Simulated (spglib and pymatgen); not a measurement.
Na$_{3}$B$_{20}$ in Cmmm

Space group Cmmm (No. 65); a = 5.675 Å, b = 18.631 Å, c = 4.126 Å, α = 90.00°, β = 90.00°, γ = 90.00°

```
atom  site  symmetry       x       y       z
----  ----  --------  ------  ------  ------
Na      4i       m2m  0.0000  0.3640  0.0000
Na      2a       mmm  0.0000  0.0000  0.0000
B       4j       m2m  0.5000  0.2442  0.5000
B       8q       ..m  0.2291  0.2024  0.5000
B       8n       m..  0.0000  0.1740  0.2078
B       4l       mm2  0.0000  0.5000  0.2009
B       8q       ..m  0.3441  0.0469  0.5000
B       8q       ..m  0.1500  0.1153  0.5000
```

### Question
Do the factor-group analysis of the Γ-point phonons.

### Answer
Point group mmm, 23 atoms in the primitive cell, 69 modes. Γ = 11Ag + 9B1g + 5B2g + 8B3g + 4Au + 9B1u + 12B2u + 11B3u. Acoustic: B1u + B2u + B3u. IR active: 8B1u + 11B2u + 10B3u. Raman active: 11Ag + 9B1g + 5B2g + 8B3g. Silent: 4Au. (Labels as in phonopy's character tables, standard setting.)

Coordinates from mp-262 of the Materials Project (computed, not measured). (spglib and pymatgen; tolerance 0.01 Å.)
